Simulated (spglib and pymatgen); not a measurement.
```
PrAl3Cu
1.0
   -2.11879     2.11879     5.31014
    2.11879    -2.11879     5.31014
    2.11879     2.11879    -5.31014
Pr Al Cu
1 3 1
Cartesian
  0.00000   0.00000  10.61348
  0.00000   0.00000   4.32044
  2.11879   0.00000   2.64073
  0.00000   2.11879   2.64073
  0.00000   0.00000   6.71765
```

Q: Give the reciprocal lattice vectors (with 2π) and the volume of the Brillouin zone.

A: rows in 1/Å:
```
0.0000  1.4827  0.5916
1.4827  0.0000  0.5916
1.4827  1.4827  0.0000
```

Zone volume 2.601 Å⁻³.

Q: Reduce the Γ-centred 11×11×11 Monkhorst–Pack mesh by symmetry and time reversal: how many points are left?

A: 126 of 1331.

Structure: Materials Project mp-1069825, relaxed with DFT. Worked out with spglib and pymatgen to 0.01 Å.
